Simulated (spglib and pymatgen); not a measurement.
## Sr(Mo$_{3}$S$_{4}$)$_{2}$: one structure

```yaml
crystal:
  lattice:
    - [6.54652, 0.00000, 0.00000]
    - [0.18592, 6.63928, 0.00000]
    - [0.03599, 0.04851, 6.68841]
  atoms:
    - { symbol: Sr, position: [0.00000, 0.00000, 0.00000] }
    - { symbol: Mo, position: [0.41864, 0.23198, 0.56156] }
    - { symbol: Mo, position: [0.58136, 0.76802, 0.43844] }
    - { symbol: Mo, position: [0.76075, 0.43876, 0.57903] }
    - { symbol: Mo, position: [0.23925, 0.56124, 0.42097] }
    - { symbol: Mo, position: [0.43581, 0.58291, 0.76834] }
    - { symbol: Mo, position: [0.56419, 0.41709, 0.23166] }
    - { symbol: S, position: [0.87343, 0.61517, 0.26048] }
    - { symbol: S, position: [0.12657, 0.38483, 0.73952] }
    - { symbol: S, position: [0.26167, 0.87670, 0.62053] }
    - { symbol: S, position: [0.73833, 0.12330, 0.37947] }
    - { symbol: S, position: [0.74604, 0.75952, 0.75302] }
    - { symbol: S, position: [0.25396, 0.24048, 0.24698] }
    - { symbol: S, position: [0.61591, 0.26509, 0.87335] }
    - { symbol: S, position: [0.38409, 0.73491, 0.12665] }
```

**Question.** Give the reciprocal lattice vectors (with 2π) and the volume of the Brillouin zone.

**Answer.** rows in 1/Å:
```
 0.9598  -0.0269  -0.0050
 0.0000   0.9464  -0.0069
 0.0000   0.0000   0.9394
```

Zone volume 0.8533 Å⁻³.

**Question.** Reduce the Γ-centred 8×8×8 Monkhorst–Pack mesh by symmetry and time reversal: how many points are left?

**Answer.** 260 of 512.

The structure is the DFT-relaxed one (GGA, GGA+U or r2SCAN) of Materials Project entry mp-8736. (spglib and pymatgen; tolerance 0.01 Å.)
